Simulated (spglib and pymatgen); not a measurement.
# EuIn₃ structure problem

A powder of EuIn3 is hexagonal.

Simulated powder pattern, Co Kα, λ = 1.79026 Å (kinematic, ideal powder, no thermal factors, no anomalous dispersion; the 18 strongest lines at most, above 1 %, up to 2θ = 90°):

```
2θ (°)  I/Imax (%)
------  ----------
26.23          3.0
35.47           24
39.32           25
40.72          100
47.52          1.4
53.98           15
58.27          1.1
63.32          1.2
63.68           17
72.23           19
75.06          2.7
77.47           20
78.39           14
84.57          2.9
88.20          3.7
```

Q: Assign Miller indices and find the cell.

A: Centring P, a = b = 6.7870 Å, c = 5.3217 Å, α = β = 90.00°, γ = 120.00°. Lines: 26.23° (1 0 -1 1), 35.47° (2 0 -2 0), 39.32° (0002), 40.72° (2 0 -2 1), 47.52° (2 1 -3 0), 53.98° (2 0 -2 2), 58.27° (3 0 -3 1), 63.32° (2 1 -3 2), 63.68° (2 2 -4 0), 72.23° (2 0 -2 3), 75.06° (4 0 -4 0), 77.47° (2 2 -4 2), 78.39° (4 0 -4 1), 84.57° (0004), 88.20° (4 0 -4 2). The structure behind the pattern has space group P6₃/mmc (No. 194); the lines alone need not fix it.

Coordinates from mp-1184466 of the Materials Project (computed, not measured). Worked out with spglib and pymatgen to 0.01 Å.
